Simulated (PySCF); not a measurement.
Gas-phase reaction: SnBr2 + 2 BrCl ⇌ SnBr4 + Cl2

Method: PySCF energies plus ideal-gas RRHO corrections (1 bar). † marks an energy on the PBE0/def2-TZVP geometry and frequencies. MP2 and CCSD(T) freeze the core. All species are closed-shell singlets. Sn: scalar-relativistic def2 core potential, no spin-orbit coupling. Br: all electrons, no relativistic terms. MP2 isn't extrapolated to the basis-set limit; its ΔH°(298 K) is -279.6 kJ in def2-SVP and -256.6 kJ in def2-TZVPP. CCSD(T) isn't extrapolated to the basis-set limit. The harmonic model lacks anharmonicity and excited electronic states, which grow with temperature; levels with a mode under 35 cm⁻¹ are left out. Soft modes under 120 cm⁻¹ make the harmonic entropy rough for SnBr2, SnBr4.

ΔH° and ΔS° at 298 K: CCSD(T)/def2-SVP† -249 kJ, -171 J/K; HF/def2-TZVP† -243 kJ, -171 J/K; M06-2X/def2-TZVP† -254 kJ, -171 J/K; MP2/def2-TZVPP† -257 kJ, -171 J/K; PBE0/def2-QZVP† -224 kJ, -171 J/K.

With the heat capacities included, give log10 K (1 bar) at 600, 1000, 1600, 2000, 2500 K from CCSD(T)/def2-SVP†, HF/def2-TZVP†, M06-2X/def2-TZVP†, MP2/def2-TZVPP†, PBE0/def2-QZVP†.


```tsv
T (K)	CCSD(T)/def2-SVP†	HF/def2-TZVP†	M06-2X/def2-TZVP†	MP2/def2-TZVPP†	PBE0/def2-QZVP†
600	12.8	12.3	13.3	13.5	10.7
1000	4.4	4.1	4.6	4.8	3.1
1600	-0.3	-0.5	-0.1	0.0	-1.1
2000	-1.8	-1.9	-1.6	-1.6	-2.4
2500	-3.0	-3.1	-2.8	-2.8	-3.5
```
